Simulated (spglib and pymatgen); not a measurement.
Space group P6₃/mmc (No. 194); a = b = 4.809 Å, c = 3.743 Å, α = β = 90.00°, γ = 120.00°

```tsv
atom	site	symmetry	x	y	z
Be	6h	mm2	0.1602	0.3203	0.2500
Rh	2d	-6m2	0.6667	0.3333	0.2500
```

Problem. Decompose the zone-centre vibrations into irreducible representations and say which are IR or Raman active.

Solution. Point group 6/mmm, 8 atoms in the primitive cell, 24 modes. Γ = A1g + A2g + 2B1g + E1g + 3E2g + 2A2u + B1u + B2u + 3E1u + E2u. Acoustic: A2u + E1u. IR active: A2u + 2E1u. Raman active: A1g + E1g + 3E2g. Silent: A2g + 2B1g + B1u + B2u + E2u. (Labels as in phonopy's character tables, standard setting.)

The structure is the DFT-relaxed one (GGA, GGA+U or r2SCAN) of Materials Project entry mp-864894. Worked out with spglib and pymatgen to 0.01 Å.
